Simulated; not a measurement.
Output of an unnamed-code run (abridged):

```
WARN dft: RAYON_NUM_THREADS=1 ignored (pool sized by the plan → 1); use --threads N
basis.fft_grid_basis auto: the FFT boxes are laid along the combinations [[1, 0, 1], [0, 1, 1], [0, 0, 1]] of the cell's own vectors, 4.838, 4.838 and 8.736 Å …
Pseudopotentials: kind: paw
Pseudopotential: Sr, paw, valence charge 10
Pseudopotential: P, paw, valence charge 5
Pseudopotential: O, paw, valence charge 6
Crystal: 7 atoms, lattice volume = 188.158 Å³
Basis set: ecut = 420 eV, 3695 PW (Γ), FFT grids on a1+a3, a2+a3, a3, exchange–correlation on 72×72×120 points (8 copies of the dense FFT grid, shifted against one another)
Bands: 35, of which v1, the nominal top of the filled ones, is band 28 counted from 1 (27 counted from 0)
Symmetry: 8 space group operations
Space group: I4mm (ITA 107), of the structure as read, at distance tolerance 5.7e-5 Å
k-points: 13 of 64 (time reversal used)
PAW frozen core: Sr, regenerated for the run's functional, and the local potential with it
PAW frozen core: P, regenerated for the run's functional, and the local potential with it
PAW frozen core: O, regenerated for the run's functional, and the local potential with it
Initial density: superposition of atomic densities (neutral atoms: chi_scale 0, normalization atom), corrected by the library's trained network
Initial wavefunctions: pseudopotential atomic-orbital guess
Eigensolver: davidson
Functional: x = pbesol(κ = 0.804, μ = 0.12345679012345678), c = pbesol(β = 0.046)
SCF iter   1: F=—  HF=-16018.304814 eV  |F-HF|=—  |Δ(HF+E_count)|=         —  Δρ=7.83e-3  dr2=1.32e-1  ethr=1.77e-3  ⟨swp⟩=7.2  Hψ=2212  notcnv=0  defer=56
all-band conjugate gradients solve this SCF's bands
preconditioner: auto → Resta (q_TF=auto, 2.229 Å⁻¹)
SCF iter   2: F=—  HF=-16018.282156 eV  |F-HF|=—  |Δ(HF+E_count)|=   2.27e-2  Δρ=4.43e-3  dr2=2.69e-2  ethr=2.35e-4  ⟨swp⟩=2.7  Hψ=909  notcnv=0  defer=64
SCF iter   3: F=—  HF=-16018.276601 eV  |F-HF|=—  |Δ(HF+E_count)|=   5.55e-3  Δρ=8.50e-4  dr2=1.60e-3  ethr=4.80e-5  ⟨swp⟩=2.4  Hψ=774  notcnv=0  defer=65
SCF iter   4: F=—  HF=-16018.276467 eV  |F-HF|=—  |Δ(HF+E_count)|=   1.34e-4  Δρ=2.71e-4  dr2=1.25e-4  ethr=2.86e-6  ⟨swp⟩=2.0  Hψ=572  notcnv=0  defer=65
SCF iter   5: F=—  HF=-16018.276486 eV  |F-HF|=—  |Δ(HF+E_count)|=   1.89e-5  Δρ=4.37e-5  dr2=3.54e-6  ethr=2.23e-7  ⟨swp⟩=2.5  Hψ=774  notcnv=0  defer=65
SCF iter   6: F=—  HF=-16018.276712 eV  |F-HF|=—  |Δ(HF+E_count)|=   2.26e-4  Δρ=1.08e-5  dr2=2.38e-7  ethr=6.32e-9  ⟨swp⟩=2.8  Hψ=816  notcnv=0  defer=64
SCF iter   7: F=-16018.276712 eV  HF=-16018.276712 eV  |F-HF|=1.79e-8  |Δ(HF+E_count)|=   9.01e-8  Δρ=2.46e-6  dr2=3.14e-8  ethr=1.79e-10  ⟨swp⟩=20.9  Hψ=3634  notcnv=0
SCF 1 converged in 7 iterations: F = -16018.276712 eV  dr2 = 3.14e-8
SCF converged after 7 iterations
Free energy (F): -16018.276712 eV
Harris-Foulkes:  -16018.276712 eV  (|F-HF|=1.79e-8)
Internal energy: -16018.276712 eV  (E = F + TS)
E sigma→0 (E₀):  -16018.276712 eV
Fermi energy:    6.860341 eV
--- Per-component energies (eV) ---
  E_band       = -384.701403
  E_kinetic    = 1293.448444
  E_local      = -3512.118881  (includes V_loc(G=0)·N_el)
  E_nonlocal   = 929.304940
  E_hartree    = 991.898504
  E_xc         = -882.403131
  E_vxc        = -862.185683  (∫ρ·V_xc dr)
  E_paw        = -11838.006385  (= ΣΔE_a)
  E_vpaw       = -216.947568  (= ΣTr[D̂ρ^β])
  E_aug_tail   = 0.002405  (compensation charges beyond the density's cutoff)
  E_ewald      = -3001.067478
  E_core_change = 0.664870  (= ΣΔE_core)
  E_smearing   = -0.000000  (= −TS)
  E_closure    = 0.000000  (closes the sum)
  Σ components = -16018.276712   (vs F -16018.276712, Δ=0.00e0)
--- Forces (eV/Å), atoms counted from 1 ---
  atom   1  Sr     0.00000000     0.00000000    -0.22237687
  atom   2  Sr     0.00000000     0.00000000     0.01634202
  atom   3  Sr     0.00000000    -0.00000000     0.08107938
  atom   4  Sr    -0.00000000    -0.00000000     0.08107938
  atom   5  P      0.00000000     0.00000000     0.10936263
  atom   6  P     -0.00000000    -0.00000000     0.00998706
  atom   7  O      0.00000000     0.00000000    -0.07548228
  max |Σ_I F_I| component: 8.67e-6 eV/Å
--- Stress (GPa, compression-positive) ---
       -2.438139       0.000000      -0.000000
        0.000000      -2.438139      -0.000000
       -0.000000      -0.000000      -2.266768
  P = ⅓ Tr σ = -2.3810 GPa (-23.810 kbar)
  The stress holds the Pulay correction. Without it, at fixed plane waves, as pw.x and ABINIT print it: P = -2.4555 GPa
--- Band table (eV; the first three rows and the last of 13) ---
  k-point 0: bands = ["-28.0946", "-28.0543", "-27.2818", "-27.1128", "-10.5548", "-10.1604", "-10.1468", "-10.1468", "-10.0862", "-10.0862", "-9.7519", "-9.7519", "-9.7154", "-9.4176", "-9.2442", "-9.0182", "-9.0182", "-1.5368", "-1.0191", [...]
  k-point 1: bands = ["-28.0924", "-28.0543", "-27.2378", "-27.1532", "-11.4035", "-10.1968", "-10.1774", "-10.1286", "-10.0725", "-10.0596", "-10.0085", "-9.6371", "-9.3763", "-9.3482", "-9.2858", "-8.9535", "-8.1190", "-1.2291", "-1.0374", [...]
  k-point 2: bands = ["-28.0909", "-28.0536", "-27.1930", "-27.1930", "-11.9319", "-10.2113", "-10.1873", "-10.1120", "-10.1006", "-10.0731", "-10.0080", "-9.8817", "-9.3259", "-9.3227", "-8.9230", "-8.8467", "-7.3995", "-1.1607", "-0.9985", [...]
  k-point 12: bands = ["-28.0942", "-28.0547", "-27.2818", "-27.1128", "-10.5286", "-10.2031", "-10.1690", "-10.1690", "-10.0580", "-10.0580", "-9.7576", "-9.7576", "-9.6781", "-9.4422", "-9.2442", "-9.0185", "-9.0185", "-1.3645", "-1.2019", [...]
```

The structure:

```xyz
7
Lattice="-2.4192 2.4192 8.0377 2.4192 -2.4192 8.0377 2.4192 2.4192 -8.0377" Properties=species:S:1:pos:R:3 pbc="T T T"
Sr     0.0000     0.0000    10.9018
Sr     0.0000     0.0000     5.2235
Sr     0.0000     2.4192     0.0000
Sr     2.4192     0.0000     0.0000
P      0.0000     0.0000    13.9042
P      0.0000     0.0000     2.1711
O      0.0000     0.0000     8.0377
```

**Question.** Reconstruct the input of this run.

**Answer.** Other spellings and defaults could give the same log, and not every line can be read from it. The input that was run (DFT, PBEsol, plane waves, default PAW files made with PBE):

Input for the unnamed code:
```yaml
# Sr4P2O
crystal:
  lattice:
    - [-2.41916600, 2.41916600, 8.03767800]
    - [2.41916600, -2.41916600, 8.03767800]
    - [2.41916600, 2.41916600, -8.03767800]
  atoms:
    - { symbol: Sr, position: [0.67817000, 0.67817000, 0.00000000] }
    - { symbol: Sr, position: [0.32494000, 0.32494000, 0.00000000] }
    - { symbol: Sr, position: [0.50000000, 0.00000000, 0.50000000] }
    - { symbol: Sr, position: [0.00000000, 0.50000000, 0.50000000] }
    - { symbol: P, position: [0.86494000, 0.86494000, 0.00000000] }
    - { symbol: P, position: [0.13506000, 0.13506000, 0.00000000] }
    - { symbol: O, position: [0.50000000, 0.50000000, 0.00000000] }
basis:
  ecutwfc: 420.0 eV
kpoints:
  mp_grid: { grid: [4, 4, 4] }
hamiltonian:
  xc: pbesol
  pseudopotentials: { kind: paw }
scf:
  occupations: { method: fixed }
output:
  forces: true
  eigenvalues: true
  stress: true
```

The starting cell comes from a database of computed structures (which also holds hypothetical and non-ambient phases and stackings), without a prior relaxation at this level. Its lattice was rescaled by up to half a per cent. One atom was moved a little off its site on purpose. The unnamed code's pressure includes its estimate of the finite-basis (Pulay) stress.

The unnamed code is a program for electronic structure.
